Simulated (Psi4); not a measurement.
C2H2 (SMILES [C]=C), singlet, at a GFN2-xTB geometry. Base run: R2SCAN/STO-3G (Psi4).

The Psi4 input:
```
memory 2 GB

molecule {
0 1
  C    -0.42358987    0.04211197    0.18653528
  C     0.74588654   -0.07415368   -0.32846431
  H    -0.65829888    0.73527653    0.98225098
  H    -1.27548111   -0.54302623   -0.13067682
}

set basis sto-3g

energy('r2scan')
print_variables()
```

Variants of this job, named by their change:

```
change                                        ΔE vs base (µEh)  SCF cycles  grid points  basis functions
--------------------------------------------  ----------------  ----------  -----------  ---------------
base                                                       0.0           6        85933               12
scf_initial_accelerator = none                             0.0           6        85933               12
damping_percentage = 50                                    0.5          40        85933               12
level_shift = 1.0                                          0.0           6        85933               12
scf_initial_accelerator = ediis                            0.0           6        85933               12
guess = huckel                                             0.0           9        85933               12
scf_type = mem_df                                          0.0           6        85933               12
dft_spherical_points = 974                                -0.8           6       276913               12
dft_nuclear_scheme = stratmann                             0.8           6        80749               12
puream = true                                              0.0           6        85933               12
basis_guess = sto-3g                                       0.0           1        85933               12
scf_type = cd                                              542           6        85933               12
cholesky_tolerance = 1e-6 (with scf_type cd)               619           6        85933               12
```
